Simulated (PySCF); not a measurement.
Gas-phase reaction: 4 SiCl3 + 3 SiH4 + Si → 4 H3SiSiCl3

Energies from PySCF, thermal terms from the rigid-rotor harmonic-oscillator model, ideal gas at 1 bar. † marks an energy on the PBE0/def2-TZVP geometry and frequencies; other levels use their own. 6-31G* has spherical d functions here. Open shells (unrestricted): SiCl3 (multiplicity 2), Si (multiplicity 3); the rest are closed-shell singlets. Spin-orbit splitting is ignored; it lowers the true energy and changes the entropy of Si. B3LYP is the form with VWN-RPA correlation. H3SiSiCl3: computed as isolated molecules; such fragments, hydroxides, amides, oligomers or adducts are transient or little studied in the gas.

```json
[
 {"level": "B3LYP/def2-TZVP†", "ΔH°(298 K), kJ": "…"},
 {"level": "HF/6-31G*", "ΔH°(298 K), kJ": "…"},
 {"level": "PBE0/def2-SVP†", "ΔH°(298 K), kJ": "-1025"},
 {"level": "LDA/def2-TZVP†", "ΔH°(298 K), kJ": "-1164"},
 {"level": "ωB97M-V/def2-TZVP†", "ΔH°(298 K), kJ": "-1063"},
 {"level": "ωB97X-V/def2-TZVP†", "ΔH°(298 K), kJ": "…"}
]
```

Task: Complete the blanks.

Result: 
- B3LYP/def2-TZVP†, ΔH°(298 K), kJ: -940
- HF/6-31G*, ΔH°(298 K), kJ: -758
- ωB97X-V/def2-TZVP†, ΔH°(298 K), kJ: -1092
